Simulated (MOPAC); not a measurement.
MOPAC input (PM7):

```
PM7 FORCE THERMO(298,298) PRECISE LET GEO-OK AUX(PRECISION=9) THREADS=1
AlF

Al    0.00000000 1    0.00000000 1   -0.67160843 1
F     0.00000000 1    0.00000000 1    0.97554044 1
```

Question: Which zero-point energy does it print?

Answer: 1.30 kcal/mol, from the harmonic wavenumbers of PM7.
